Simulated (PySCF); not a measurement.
Gas-phase reaction: 3 GeCl2 + Ge3H8 → 6 GeHCl + 2 H

Method: PySCF energies plus ideal-gas RRHO corrections (1 bar). † marks an energy on the PBE0/def2-TZVP geometry and frequencies; other levels use their own. MP2 freezes the core. 6-31G* has spherical d functions here. Open shells (unrestricted): H (multiplicity 2); the rest are closed-shell singlets. B3LYP is the form with VWN-RPA correlation. Ge: all electrons, no relativistic terms. GeHCl: computed as isolated molecules; such fragments, hydroxides, amides, oligomers or adducts are transient or little studied in the gas. MP2 isn't extrapolated to the basis-set limit; its ΔH°(298 K) is 1035.0 kJ in def2-SVP and 1074.6 kJ in def2-TZVPP. The harmonic model lacks anharmonicity and excited electronic states, which grow with temperature; levels with a mode under 35 cm⁻¹ are left out. Internal rotation in Ge3H8 is treated as a harmonic vibration of one conformer, which makes the entropy rough.

ΔH° and ΔS° at 298 K: B3LYP/def2-TZVP† 966 kJ, 543 J/K; HF/6-31G* 831 kJ, 550 J/K; MP2/def2-SVP† 1035 kJ, 543 J/K; PBE/def2-SVP 1014 kJ, 539 J/K; PBE0/def2-TZVP 1029 kJ, 543 J/K.

Q: With the heat capacities included, give log10 K (1 bar) at 500, 800, 1000, 1800, 2000 K from B3LYP/def2-TZVP†, HF/6-31G*, MP2/def2-SVP†, PBE/def2-SVP, PBE0/def2-TZVP.

A: 
```
T (K)  B3LYP/def2-TZVP†  HF/6-31G*  MP2/def2-SVP†  PBE/def2-SVP  PBE0/def2-TZVP
-----  ----------------  ---------  -------------  ------------  --------------
500               -72.5      -58.1          -79.7         -77.8           -79.1
800               -34.7      -25.5          -39.2         -38.1           -38.9
1000              -22.2      -14.7          -25.8         -24.9           -25.5
1800               -0.2        4.2           -2.2          -1.8            -2.0
2000                2.5        6.5            0.7           1.1             0.9
```
